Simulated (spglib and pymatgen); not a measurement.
## CaTi2O4 in Cmcm

Space group Cmcm (No. 63); a = 3.078 Å, b = 9.824 Å, c = 10.148 Å, α = β = γ = 90.00°

```json
[
 {"atom": "Ca", "site": "4c", "symmetry": "m2m", "x": "0.0000", "y": "0.3798", "z": "0.2500"},
 {"atom": "Ti", "site": "8f", "symmetry": "m..", "x": "0.0000", "y": "0.1241", "z": "0.0646"},
 {"atom": "O", "site": "8f", "symmetry": "m..", "x": "0.0000", "y": "0.2330", "z": "0.6065"},
 {"atom": "O", "site": "4c", "symmetry": "m2m", "x": "0.0000", "y": "0.0617", "z": "0.2500"},
 {"atom": "O", "site": "4b", "symmetry": "2/m..", "x": "0.0000", "y": "0.5000", "z": "0.0000"}
]
```

Do the factor-group analysis of the Γ-point phonons.

Point group mmm, 14 atoms in the primitive cell, 42 modes. Γ = 6Ag + 4B1g + 2B2g + 6B3g + 3Au + 8B1u + 8B2u + 5B3u. Acoustic: B1u + B2u + B3u. IR active: 7B1u + 7B2u + 4B3u. Raman active: 6Ag + 4B1g + 2B2g + 6B3g. Silent: 3Au. (Labels as in phonopy's character tables, standard setting.)

The structure is the DFT-relaxed one (GGA, GGA+U or r2SCAN) of Materials Project entry mp-3463. (spglib and pymatgen; tolerance 0.01 Å.)
